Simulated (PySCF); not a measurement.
Gas-phase reaction: HCOOH + CH4 = O2 + 2 CH3

Energies from PySCF, thermal terms from the rigid-rotor harmonic-oscillator model, ideal gas at 1 bar. 'Table' is the NASA 1993 thermochemical table (part measured, part estimated). † marks an energy on the PBE0/def2-TZVP geometry and frequencies. MP2 and CCSD(T) freeze the core. Open shells (unrestricted): O2 (multiplicity 3), CH3 (multiplicity 2); the rest are closed-shell singlets. MP2 isn't extrapolated to the basis-set limit; its ΔH°(298 K) is 742.6 kJ in def2-SVP and 763.8 kJ in def2-TZVPP. CCSD(T) isn't extrapolated to the basis-set limit; its ΔH°(298 K) is 717.6 kJ in def2-SVP and 728.6 kJ in def2-TZVPP. The harmonic model lacks anharmonicity and excited electronic states, which grow with temperature; levels with a mode under 35 cm⁻¹ are left out. Internal rotation in HCOOH is treated as a harmonic vibration of one conformer, which makes the entropy rough.

ΔH° and ΔS° at 298 K: table 747 kJ, 158 J/K; BLYP/def2-TZVP† 693 kJ, 160 J/K; CCSD(T)/def2-TZVPP† 729 kJ, 160 J/K; MP2/def2-TZVPP† 764 kJ, 160 J/K.

With the heat capacities included, give log10 K at 500, 1600, 1800, 2000, 2500 K for each.


```
T (K)  table  BLYP/def2-TZVP†  CCSD(T)/def2-TZVPP†  MP2/def2-TZVPP†
-----  -----  ---------------  -------------------  ---------------
500    -69.7            -63.9                -67.6            -71.3
1600   -15.8            -13.7                -14.9            -16.0
1800   -13.1            -11.2                -12.2            -13.2
2000   -11.0             -9.2                -10.1            -11.0
2500    -7.1             -5.5                 -6.3             -7.0
```
Ten kJ in ΔG° is worth 1.04 decades in K at 500 K and 0.21 at 2500 K. Holding ΔH° and ΔS° at their 298 K values would give -7.4 (table), -6.1 (BLYP/def2-TZVP†), -6.9 (CCSD(T)/def2-TZVPP†) at 2500 K.
